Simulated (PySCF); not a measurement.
Gas-phase reaction: B₂O + B(OH)₃ + 2 O ⇌ (HBO₂)₃

Method: PySCF energies (xtb for GFN2) plus ideal-gas RRHO corrections (1 bar). S°(298 K) at PBE0/def2-TZVP differs from the NASA 1993 table for B₂O (+19 J/mol/K), (HBO₂)₃ (+10 J/mol/K); whether the harmonic model or the table's entry is off was not settled. † marks an energy on the PBE0/def2-TZVP geometry and frequencies; other levels use their own. MP2 freezes the core. 6-31G* has spherical d functions here. Open shells (unrestricted): O (multiplicity 3, electronic degeneracy 9); the rest are closed-shell singlets. GFN2 has no spin-polarisation term. Spin-orbit splitting is ignored; it lowers the true energy and changes the entropy of O. B3LYP is the form with VWN-RPA correlation. MP2 isn't extrapolated to the basis-set limit; its ΔH°(298 K) is -1973.3 kJ in def2-SVP and -1985.1 kJ in def2-TZVPP. The harmonic model lacks anharmonicity and excited electronic states, which grow with temperature; levels with a mode under 35 cm⁻¹ are left out. Strong static correlation: B₂O. Internal rotation in B(OH)₃, (HBO₂)₃ is treated as a harmonic vibration of one conformer, which makes the entropy rough. Soft modes under 120 cm⁻¹ make the harmonic entropy rough for B₂O.

ΔH° and ΔS° at 298 K: B3LYP/6-31G* -1924 kJ, -470 J/K; GFN2-xTB -2605 kJ, -458 J/K; HF/6-31G* -1463 kJ, -473 J/K; MP2/def2-SVP† -1973 kJ, -483 J/K.

With the heat capacities included, give log10 K (1 bar) at 600, 800, 1200, 1400, 2500 K from B3LYP/6-31G*, GFN2-xTB, HF/6-31G*, MP2/def2-SVP†.


```json
[
 {"T (K)": "600", "B3LYP/6-31G*": "142.7", "GFN2-xTB": "202.8", "HF/6-31G*": "102.5", "MP2/def2-SVP†": "146.4"},
 {"T (K)": "800", "B3LYP/6-31G*": "100.8", "GFN2-xTB": "146.0", "HF/6-31G*": "70.5", "MP2/def2-SVP†": "103.3"},
 {"T (K)": "1200", "B3LYP/6-31G*": "58.8", "GFN2-xTB": "89.4", "HF/6-31G*": "38.6", "MP2/def2-SVP†": "60.3"},
 {"T (K)": "1400", "B3LYP/6-31G*": "46.9", "GFN2-xTB": "73.2", "HF/6-31G*": "29.5", "MP2/def2-SVP†": "48.1"},
 {"T (K)": "2500", "B3LYP/6-31G*": "15.5", "GFN2-xTB": "30.7", "HF/6-31G*": "5.6", "MP2/def2-SVP†": "15.8"}
]
```
